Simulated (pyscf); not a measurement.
Elementary routes open to H₃Sn–SnH₃ + HBr in the gas phase (singlet surface):
A. Br–SnH₂–SnH₃ + H₂ (H–Sn, Br–H broken; Br–Sn, H–H formed)
B. Br–SnH₃ + SnH₄ (Sn–Sn, Br–H broken; Br–Sn, H–Sn formed)

Optimised with ωB97X-D3(BJ)/def2-SVP in PySCF.

### Question
Rank the routes by free-energy barrier at 900 K, lowest first, for ωB97M-D3(BJ)/def2-TZVP energies (ideal gas, 1 atm, RRHO with modes under 100 cm⁻¹ raised to 100, one conformer, R ln 2 for chiral ones without a mode under 150 cm⁻¹).

### Answer
A (2.38 eV), B (2.69 eV)

Route A is the fastest of these, ahead of the next by 0.31 eV. The most stable products are those of A (ΔG = -0.77 eV), so kinetics and thermodynamics agree. At 298 K A is still the fastest. Only these routes are compared; each barrier is that of the saddle found, and lower ones may exist. Elements up to Kr have no core potential and no relativistic terms here. Elements past Kr carry the def2 core potentials, without spin-orbit coupling.
